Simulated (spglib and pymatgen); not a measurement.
Dy$_{2}$CdGe$_{2}$ in P4/mbm

Space group P4/mbm (No. 127); a = 7.2860 Å, b = 7.2860 Å, c = 4.1699 Å, α = 90.00°, β = 90.00°, γ = 90.00°

```
atom  site  symmetry       x       y       z
----  ----  --------  ------  ------  ------
Dy      4h      m.2m  0.1785  0.3215  0.5000
Cd      2a     4/m..  0.0000  0.0000  0.0000
Ge      4g      m.2m  0.3788  0.1212  0.0000
```

All Ge atoms are moved by 0.15 Å along [111], the rest is kept.

### Question
Give the symmetry of the changed crystal and its independent sites.

### Answer
Monoclinic, point group m (order 2, from 16), Pearson symbol mS20. (No energy is implied.) Sites in one of the equivalent settings:

Space group Cm (No. 8); a = b = 10.3040 Å, c = 4.1699 Å, α = β = γ = 90.00°

```csv
atom,site,symmetry,x,y,z
Dy,2a,m,0.6785,0.5000,0.5000
Dy,2a,m,0.3215,0.5000,0.5000
Dy,4b,1,0.5000,0.1785,0.5000
Cd,4b,1,0.2500,0.2500,0.0000
Ge,2a,m,0.1347,0.5000,0.0135
Ge,2a,m,0.3923,0.0000,0.0135
Ge,4b,1,0.0135,0.1212,0.0135
```

Coordinates from mp-1079838 of the Materials Project (computed, not measured). By spglib and pymatgen, symprec 0.01 Å.
